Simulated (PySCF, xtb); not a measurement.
Al(AsH2)(H)(OMe) (CH₆AlAsO), SMILES C[O][AlH][AsH2].

xtb with GFN2-xTB at its own geometry gives an orbital gap of 3.68 eV and a dipole moment of 1.05 D.

Coordinates come from a ωB97X-D3(BJ)/def2-SVP optimisation. The structure was generated by enumeration; whether it is a known compound was not checked. One conformer was computed; it need not be the lowest.

Question: What does ωB97X/def2-TZVP (PySCF) give? (An estimate is asked for; the answer gives what the named calculation found.)

Answer: gap 10.28 eV (levels -9.34 and 0.94 eV), dipole 1.20 D.
